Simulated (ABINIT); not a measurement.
ABINIT 10.0.3, DFT, PBE, plane waves, JTH v2.0 PBE PAW: MgS, atoms displaced (from the phase in space group 186, mp-1185942), 4 atoms. Basis and mesh were picked for this test and aren't claimed converged.

```yaml
cell: 4.03, 4.03, 6.43 Å; 90, 90, 120°
distance_to_the_nearest_atom: 2.40 to 2.43 Å
task: scf
ecut: 15 Ha
pawecutdg: 30 Ha
nband: 24
k mesh (ngkpt): 4×4×2
shiftk: 0×0×0
nstep: 100
tolvrs: 1e-09
occopt: 7
tsmear: 0.002 Ha
prtwf: 0
prtden: 0
paral_kgb: 1
ranks over k-points and spins (np_spkpt): 2
ranks over bands (npband): 1
ranks over FFT planes (npfft): 1
bands a rank in one block (bandpp): 24
wfoptalg: 114
nline: 4 (default)
kptopt: 1 (default)
k-points after symmetry: 20
bands: 24
symmetry_operations: 1
```

Settings of this run: diemac = 12, diemix = 0.2, iscf = 17, iprcel = 0, npulayit = 7, dielng = 1.07748; 2 ranks.

```
iteration  deltaE (Ha)     residm      nres2
---------  -----------  ---------  ---------
1           -1.480E+02  2.882E-04  4.497E+00
2            1.869E-02  3.837E-06  2.571E+00
3            1.964E-02  1.059E-06  3.789E-01
4           -7.302E-04  7.014E-07  1.667E-02
5           -2.332E-04  8.977E-07  5.074E-03
6           -1.052E-04  1.695E-06  4.248E-04
7           -2.948E-05  2.701E-07  3.313E-04
8           -1.884E-05  5.225E-07  9.531E-05
9           -9.759E-06  1.751E-07  3.606E-05
10          -5.922E-06  9.496E-08  2.263E-05
11          -3.791E-06  6.095E-08  1.425E-05
12          -2.408E-06  2.782E-08  9.141E-06
13          -1.540E-06  1.197E-08  5.859E-06
14          -9.904E-07  9.460E-09  3.751E-06
15          -6.342E-07  2.879E-09  2.407E-06
16          -4.155E-07  1.367E-09  1.536E-06
17          -2.600E-07  6.396E-10  9.873E-07
18          -1.667E-07  1.321E-10  6.358E-07
19          -1.066E-07  7.810E-11  4.106E-07
20          -6.979E-08  2.719E-11  2.591E-07
21          -4.347E-08  7.499E-12  1.668E-07
22          -2.777E-08  1.254E-12  1.077E-07
23          -1.810E-08  3.781E-12  6.762E-08
24          -1.142E-08  1.491E-12  4.343E-08
25          -7.306E-09  5.806E-13  2.786E-08
26          -4.663E-09  1.284E-13  1.784E-08
27          -2.995E-09  1.197E-14  1.144E-08
28          -1.919E-09  4.103E-15  7.349E-09
29          -1.231E-09  2.560E-15  4.652E-09
30          -7.876E-10  2.658E-16  2.982E-09
31          -5.015E-10  1.566E-14  1.907E-09
32          -3.208E-10  4.097E-15  1.225E-09
33          -2.074E-10  5.648E-15  7.764E-10
```

It converged after 33 SCF iterations.

Problem. The cycle is slow. Which setting should be changed?

Solution. One answer among several that fit: diemix = 0.7 (default) (10 SCF iterations) or diemix = 1 (10 SCF iterations), all else kept. The first change moves the result by: energy under 0.001 meV/atom, forces (largest component) 0.0035 meV/Å, pressure under 0.001 GPa. Counts are of single runs.
